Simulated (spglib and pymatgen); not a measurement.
Simulated powder pattern, Cu Kα, λ = 1.54184 Å (kinematic, ideal powder, no thermal factors, no anomalous dispersion; the 14 strongest lines at most, above 1 %, up to 2θ = 90°):

```csv
2θ (°),I/Imax (%)
12.38,4.2
27.85,20
37.73,5.3
38.30,29
39.18,33
41.86,100
43.24,8.6
55.95,18
65.23,5.9
71.68,12
72.84,17
78.24,5.6
78.80,6.8
81.63,4.9
```

### Question
Pick the candidate that matches the pattern.
A. TiAl, P4/mmm (No. 123), a = b = 2.8108 Å, c = 4.0664 Å, α = β = γ = 90.00°
B. TiB2, P6/mmm (No. 191), a = b = 3.0259 Å, c = 3.2288 Å, α = β = 90.00°, γ = 120.00°
C. TiPd2, Immm (No. 71), a = 3.0925 Å, b = 3.4149 Å, c = 8.6511 Å, α = β = γ = 90.00°
D. Ti2Pd3, Cmcm (No. 63), a = 14.3037 Å, b = 4.7001 Å, c = 4.5981 Å, α = β = γ = 90.00°

### Answer
D, Ti2Pd3, Cmcm (No. 63), a = 14.3037 Å, b = 4.7001 Å, c = 4.5981 Å, α = β = γ = 90.00°

Other candidates: TiPd2, DFT-relaxed, Materials Project mp-1061861; TiAl, DFT-relaxed, Materials Project mp-1953; TiB2, DFT-relaxed, Materials Project mp-1145.

Structure: Materials Project mp-30840, relaxed with DFT. Worked out with spglib and pymatgen to 0.01 Å.
